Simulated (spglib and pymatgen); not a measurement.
Space group Fm-3m (No. 225); a = b = c = 10.9788 Å, α = β = γ = 90.00°

```csv
atom,site,symmetry,x,y,z
Cs,8c,-43m,0.2500,0.2500,0.2500
Sb,4b,m-3m,0.5000,0.5000,0.5000
Br,24e,4m.m,0.0000,0.0000,0.2545
```

### Question
Do the factor-group analysis of the Γ-point phonons.

### Answer
Point group m-3m, 9 atoms in the primitive cell, 27 modes. Γ = A1g + Eg + T1g + 2T2g + 4T1u + T2u. Acoustic: T1u. IR active: 3T1u. Raman active: A1g + Eg + 2T2g. Silent: T1g + T2u. (Labels as in phonopy's character tables, standard setting.)

Coordinates from mp-28269 of the Materials Project (computed, not measured). Analysis: spglib and pymatgen, 0.01 Å.
